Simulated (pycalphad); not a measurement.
Source of the numbers: pycalphad with the COST 507 light-alloy database (1999); pressure 1 atm. The data set is of 1999 and partly superseded. Diffusion is slow at the low end, where real alloys seldom reach equilibrium.

Task: How does the equilibrium phase assembly of Al-3.26Cu-0.5Mg (at.%) change on cooling from 827 °C to 87 °C?

Result: 
```csv
T (°C),phases above,phases below
638.5,LIQUID,FCC_A1 + LIQUID
541.0,FCC_A1 + LIQUID,ALCU_THETA + FCC_A1 + LIQUID
539.8,ALCU_THETA + FCC_A1 + LIQUID,ALCU_THETA + FCC_A1
286.8,ALCU_THETA + FCC_A1,ALCU_THETA + FCC_A1 + SPHASE
```
Changes were sought between steps of 20 K, so a narrower field can be missed.

Database names, with the compositions (at.%) that they take in these runs: ALCU_THETA: Al 67 Cu 32; SPHASE: Al 50 Cu 25 Mg 25. FCC_A1 is fcc.
